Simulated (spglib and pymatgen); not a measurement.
Simulated powder pattern, Cu Kα1, λ = 1.54056 Å (kinematic, ideal powder, no thermal factors, no anomalous dispersion; the 14 strongest lines at most, above 1 %, up to 2θ = 90°):

| 2θ (°) | I/Imax (%) |
|---|---|
| 29.73 | 19 |
| 30.44 | 20 |
| 33.88 | 53 |
| 34.80 | 61 |
| 34.83 | 77 |
| 34.84 | 57 |
| 35.92 | 14 |
| 36.05 | 39 |
| 39.35 | 22 |
| 40.44 | 14 |
| 43.06 | 100 |
| 49.97 | 15 |
| 55.68 | 17 |
| 63.34 | 19 |

Question: Pick the candidate that matches the pattern.
A) Dy2(B2Rh3)3, P6/mmm (No. 191), a = b = 5.5650 Å, c = 8.5264 Å, α = β = 90.00°, γ = 120.00°
B) Dy2Ge5Rh3, C2/c (No. 15), a = 11.4043 Å, b = 12.0118 Å, c = 5.8729 Å, α = γ = 90.00°, β = 118.81°
C) Dy(BRh)4, P4₂/nmc, origin choice 1 (No. 137), a = b = 5.3426 Å, c = 7.4625 Å, α = β = γ = 90.00°
D) Dy4Ge6Rh7, Im-3m (No. 229), a = b = c = 8.3448 Å, α = β = γ = 90.00°

Answer: B, Dy2Ge5Rh3, C2/c (No. 15), a = 11.4043 Å, b = 12.0118 Å, c = 5.8729 Å, α = γ = 90.00°, β = 118.81°

Other candidates: Dy4Ge6Rh7, DFT-relaxed, Materials Project mp-1181515; Dy(BRh)4, DFT-relaxed, Materials Project mp-1105740; Dy2(B2Rh3)3, DFT-relaxed, Materials Project mp-1225361.

Structure: Materials Project mp-866028, relaxed with DFT. Worked out with spglib and pymatgen to 0.01 Å.
